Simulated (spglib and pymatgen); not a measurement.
Given:

```yaml
crystal:
  lattice:
    - [7.09745, 0.00000, 0.00000]
    - [2.19786, 6.77249, 0.00000]
    - [3.17859, -0.54355, 10.11306]
  atoms:
    - { symbol: Tl, position: [0.00000, 0.50000, 0.00000] }
    - { symbol: Tl, position: [0.16340, 0.53710, 0.59780] }
    - { symbol: Tl, position: [0.83660, 0.46290, 0.40220] }
    - { symbol: Tl, position: [0.50000, 0.00000, 0.00000] }
    - { symbol: I, position: [0.41040, 0.94910, 0.36990] }
    - { symbol: I, position: [0.58960, 0.05090, 0.63010] }
    - { symbol: I, position: [0.44660, 0.46690, 0.19190] }
    - { symbol: I, position: [0.55340, 0.53310, 0.80810] }
    - { symbol: I, position: [0.03690, 0.02450, 0.81000] }
    - { symbol: I, position: [0.96310, 0.97550, 0.19000] }
    - { symbol: O, position: [0.33910, 0.05990, 0.60900] }
    - { symbol: O, position: [0.66090, 0.94010, 0.39100] }
    - { symbol: O, position: [0.58560, 0.30100, 0.58810] }
    - { symbol: O, position: [0.41440, 0.69900, 0.41190] }
    - { symbol: O, position: [0.91990, 0.28980, 0.81640] }
    - { symbol: O, position: [0.08010, 0.71020, 0.18360] }
    - { symbol: O, position: [0.95820, 0.95140, 0.67800] }
    - { symbol: O, position: [0.04180, 0.04860, 0.32200] }
    - { symbol: O, position: [0.28480, 0.64640, 0.81190] }
    - { symbol: O, position: [0.71520, 0.35360, 0.18810] }
    - { symbol: O, position: [0.67770, 0.66240, 0.67530] }
    - { symbol: O, position: [0.32230, 0.33760, 0.32470] }
    - { symbol: O, position: [0.56530, 0.67120, 0.94760] }
    - { symbol: O, position: [0.43470, 0.32880, 0.05240] }
    - { symbol: O, position: [0.84400, 0.95400, 0.95030] }
    - { symbol: O, position: [0.15600, 0.04600, 0.04970] }
    - { symbol: O, position: [0.46620, 0.11890, 0.80870] }
    - { symbol: O, position: [0.53380, 0.88110, 0.19130] }
```

Task: Find the space group, the conventional cell and the occupied Wyckoff positions.

Result: Triclinic, point group -1, Pearson symbol aP28; the primitive cell holds 28 atoms. Sites, in one of the equivalent choices of origin:

Space group P-1 (No. 2); a = 7.097 Å, b = 7.120 Å, c = 10.615 Å, α = 87.49°, β = 72.58°, γ = 72.02°

```json
[
 {"atom": "Tl", "site": "1c", "symmetry": "-1", "x": "0.0000", "y": "0.5000", "z": "0.0000"},
 {"atom": "Tl", "site": "2i", "symmetry": "1", "x": "0.1634", "y": "0.5371", "z": "0.5978"},
 {"atom": "Tl", "site": "1d", "symmetry": "-1", "x": "0.5000", "y": "0.0000", "z": "0.0000"},
 {"atom": "I", "site": "2i", "symmetry": "1", "x": "0.5896", "y": "0.0509", "z": "0.6301"},
 {"atom": "I", "site": "2i", "symmetry": "1", "x": "0.4466", "y": "0.4669", "z": "0.1919"},
 {"atom": "I", "site": "2i", "symmetry": "1", "x": "0.0369", "y": "0.0245", "z": "0.8100"},
 {"atom": "O", "site": "2i", "symmetry": "1", "x": "0.3391", "y": "0.0599", "z": "0.6090"},
 {"atom": "O", "site": "2i", "symmetry": "1", "x": "0.5856", "y": "0.3010", "z": "0.5881"},
 {"atom": "O", "site": "2i", "symmetry": "1", "x": "0.0801", "y": "0.7102", "z": "0.1836"},
 {"atom": "O", "site": "2i", "symmetry": "1", "x": "0.0418", "y": "0.0486", "z": "0.3220"},
 {"atom": "O", "site": "2i", "symmetry": "1", "x": "0.7152", "y": "0.3536", "z": "0.1881"},
 {"atom": "O", "site": "2i", "symmetry": "1", "x": "0.3223", "y": "0.3376", "z": "0.3247"},
 {"atom": "O", "site": "2i", "symmetry": "1", "x": "0.4347", "y": "0.3288", "z": "0.0524"},
 {"atom": "O", "site": "2i", "symmetry": "1", "x": "0.1560", "y": "0.0460", "z": "0.0497"},
 {"atom": "O", "site": "2i", "symmetry": "1", "x": "0.4662", "y": "0.1189", "z": "0.8087"}
]
```

Coordinates from mp-978990 of the Materials Project (computed, not measured). Worked out with spglib and pymatgen to 0.01 Å.
